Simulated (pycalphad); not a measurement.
CALPHAD calculation (pycalphad, COST 507 light-alloy database (1999)), 1 atm. The database dates from 1999; later assessments differ in places, in temperatures and in the compounds included. Phase fractions are per mole of atoms.

Give the equilibrium state of Cu-70.5Zn (at.%) at 752 °C.

CUZN_GAMMA, fraction 0.524, with 65.9 Zn at.%; liquid, fraction 0.476, with 75.6 Zn at.%.

Give the equilibrium state of Cu-70.5Zn (at.%) at 502 °C.

CUZN_GAMMA, fraction 0.832, with 69.0 Zn at.%; hcp, fraction 0.168, with 78.0 Zn at.%.

Database names, with the compositions (at.%) that they take in these runs: CUZN_GAMMA: Zn 64-69 Cu 31-36. In Cu-Zn the hcp model also describes the ε phase near CuZn₄.
